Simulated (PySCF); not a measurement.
Gas-phase reaction: 5 C₂H₆ + 2 C₄H₆ (butadiene) ⇌ 6 C₃H₇ (n-propyl)

Method: PySCF energies plus ideal-gas RRHO corrections (1 bar). Table values come from the NASA 1993 polynomials. † marks an energy on the PBE0/def2-TZVP geometry and frequencies. MP2 freezes the core. Open shells (unrestricted): C₃H₇ (n-propyl) (multiplicity 2); the rest are closed-shell singlets. MP2 isn't extrapolated to the basis-set limit. The table's entry may be an old estimate for C₃H₇ (n-propyl) (not checked at source).

ωB97M-V/def2-TZVP† gives ΔH°(298 K) = 783.5 kJ.

### Question
What does MP2/def2-TZVPP† give, and where does the table lie?

### Answer
MP2/def2-TZVPP†: 820.4 kJ. Table: 802.2 kJ.
